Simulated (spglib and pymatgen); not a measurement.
```yaml
crystal:
  lattice:
    - [7.68892, 0.00000, 0.00000]
    - [-3.84446, 6.65880, 0.00000]
    - [0.00000, 0.00000, 9.49969]
  atoms:
    - { symbol: Cs, position: [0.00000, 0.00000, 0.00000] }
    - { symbol: Cs, position: [0.66667, 0.33333, 0.65950] }
    - { symbol: Cs, position: [0.33333, 0.66667, 0.34050] }
    - { symbol: Bi, position: [0.66667, 0.33333, 0.18657] }
    - { symbol: Bi, position: [0.33333, 0.66667, 0.81343] }
    - { symbol: Cl, position: [0.48238, 0.00000, 0.00000] }
    - { symbol: Cl, position: [0.00000, 0.48238, 0.00000] }
    - { symbol: Cl, position: [0.51762, 0.51762, 0.00000] }
    - { symbol: Cl, position: [0.16230, 0.82146, 0.66507] }
    - { symbol: Cl, position: [0.17854, 0.34084, 0.66507] }
    - { symbol: Cl, position: [0.65916, 0.83770, 0.66507] }
    - { symbol: Cl, position: [0.82146, 0.16230, 0.33493] }
    - { symbol: Cl, position: [0.34084, 0.17854, 0.33493] }
    - { symbol: Cl, position: [0.83770, 0.65916, 0.33493] }
```

Question: Compute the reciprocal basis b1, b2, b3 (a_i·b_j = 2π δ_ij).

Answer: rows in 1/Å:
```
0.8172  0.4718  0.0000
0.0000  0.9436  0.0000
0.0000  0.0000  0.6614
```

Zone volume 0.5100 Å⁻³.

Question: How many irreducible k-points remain of a Γ-centred 4×4×4 mesh, with time reversal?

Answer: 13 of 64.

The structure is the DFT-relaxed one (GGA, GGA+U or r2SCAN) of Materials Project entry mp-1104268. Analysis: spglib and pymatgen, 0.01 Å.
